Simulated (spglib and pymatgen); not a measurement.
**LuGa₅Co in P4/mmm**

Space group P4/mmm (No. 123); a = b = 4.2053 Å, c = 6.7510 Å, α = β = γ = 90.00°

```json
[
 {"atom": "Lu", "site": "1a", "symmetry": "4/mmm", "x": "0.0000", "y": "0.0000", "z": "0.0000"},
 {"atom": "Ga", "site": "4i", "symmetry": "2mm.", "x": "0.0000", "y": "0.5000", "z": "0.3077"},
 {"atom": "Ga", "site": "1c", "symmetry": "4/mmm", "x": "0.5000", "y": "0.5000", "z": "0.0000"},
 {"atom": "Co", "site": "1b", "symmetry": "4/mmm", "x": "0.0000", "y": "0.0000", "z": "0.5000"}
]
```

All Ga atoms are moved by 0.15 Å along [001], the rest is kept.

Q: Give the symmetry of the changed crystal and its independent sites.

A: Tetragonal, point group 4mm (order 8, from 16), Pearson symbol tP7. (No energy is implied.) Sites in one of the equivalent settings:

Space group P4mm (No. 99); a = b = 4.2053 Å, c = 6.7510 Å, α = β = γ = 90.00°

| atom | site | symmetry | x | y | z |
|---|---|---|---|---|---|
| Lu | 1a | 4mm | 0.0000 | 0.0000 | 0.0000 |
| Ga | 2c | 2mm. | 0.0000 | 0.5000 | 0.3299 |
| Ga | 2c | 2mm. | 0.0000 | 0.5000 | 0.7145 |
| Ga | 1b | 4mm | 0.5000 | 0.5000 | 0.0222 |
| Co | 1a | 4mm | 0.0000 | 0.0000 | 0.5000 |

The structure is the DFT-relaxed one (GGA, GGA+U or r2SCAN) of Materials Project entry mp-1025155. Analysis: spglib and pymatgen, 0.01 Å.
